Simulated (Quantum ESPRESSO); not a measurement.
```
LiRb2Cl6Sb
1.0
    0.00000     5.23203     5.07663
    5.23203     0.00000     5.07663
    5.23203     5.23203     0.00000
Rb Li Sb Cl
2 1 1 6
Direct
  0.75000   0.75000   0.75000
  0.25000   0.25000   0.25000
  0.50000   0.50000   0.50000
  0.00000   0.00000   0.00000
  0.74688   0.25312   0.25312
  0.25312   0.74688   0.74688
  0.25312   0.74688   0.25312
  0.74688   0.25312   0.74688
  0.25879   0.25879   0.74121
  0.74121   0.74121   0.25879
```
The cell was made here from a computed Materials Project entry: strained by -2 % along the cube axis and by +1 % across it, atoms relaxed (PBE without dispersion, pw.x of a modified build of Quantum ESPRESSO, symmetry kept). The parent is Rb2LiSbCl6 in Fm-3m; whether this form has been observed was not checked. Stability against distortions was not tested.

A lattice sum over point charges, one formal value an element (Rb +1, Li +1, Sb +3, Cl -1), with no Sternheimer factor, costs far less than a self-consistent run. Taken along the main axis of each site's self-consistent tensor, it gives:

| site | V along that axis, point charges (a.u.) |
|---|---|
| Cl1 (atoms 5, 6, 7, 8) | 0.042 |
| Cl2 (atoms 9, 10) | 0.047 |

Problem. How do the values of PBE PAW (JTH datasets; density from pw.x of Quantum ESPRESSO, gradients reconstructed from it by a script) compare?

Solution. 
```tsv
site	Vzz, PAW (a.u.)	PAW over point charges
Cl1	1.114	27
Cl2	1.126	24
```
  Cores are frozen. Against all-electron runs on small test molecules, this scheme's |Vzz| missed by −3 to −9 % on Cl.
